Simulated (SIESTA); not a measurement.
## Energy from pressure between two volumes: CsCl (P4mm, 2 atoms in the cell)

```
CELL_PARAMETERS angstrom
      4.14060     0.00000     0.00000
      0.00000     4.14060     0.00000
      0.00000     0.00000     4.14060
ATOMIC_POSITIONS crystal
  Cs 0.00000 0.00000 0.01208
  Cl 0.50000 0.50000 0.50000
```

Computed with SIESTA with GGA PBE, numerical atomic orbitals TZP, PseudoDojo PBE standard norm-conserving potentials (rewritten from UPF to PSML).

Settings: XC.functional = GGA; XC.authors = PBE; potentials = PseudoDojo PBE standard; PAO.BasisSize = TZP; PAO.EnergyShift = 0.01 Ry; MeshCutoff = 840 Ry; kgrid.MonkhorstPack = 5 5 5; OccupationFunction = FD; ElectronicTemperature = 0.02 eV; MaxSCFIterations = 150. This cutoff ends a ladder whose last two steps agree within 1 meV/atom.

The second cell is the first with its lattice scaled by 0.98, at the same fractional positions.

The starting cell has typed, rounded lattice constants, without a prior relaxation at this level. Its lattice was rescaled by up to half a per cent. One atom was moved a little off its site on purpose. Values carry the incompleteness of an atom-centred basis.

| cell | volume (Å³/atom) | pressure (GPa) | F less the first cell's (meV/atom) |
|---|---|---|---|
| first | 35.4944 | 1.02 | 0.00 |
| second | 33.4070 | 2.21 | ? |

Task: Estimate the energy of the second cell from the pressures, and the bulk modulus between the two volumes.

Result: With P = −dF/dV, the trapezoid gives ΔF ≈ −(P₁ + P₂)/2 · ΔV = −(1.615 GPa) · (-2.0874 Å³) = 21.04 meV/atom (1 eV/Å³ = 160.22 GPa). The modulus at fixed fractional positions is B = −ΔP/Δln V = 20 GPa, a mean over the interval; zero pressure lies outside it, so this is not the modulus at equilibrium. P(V) is curved, so the trapezoid lies high by about |ΔV|³·B·(1 + B′)/(12·V̄²) = 0.39 meV/atom for an assumed B′ = 4, which leaves 20.65 meV/atom. The runs gave 20.62 meV/atom, a miss of 0.03 meV/atom. Cases were kept where this miss is small, so the page shows the method and is no test of it.

Left out of this page: 11 runs of the series outside the window shown, repeating another row's setting, or not comparable.
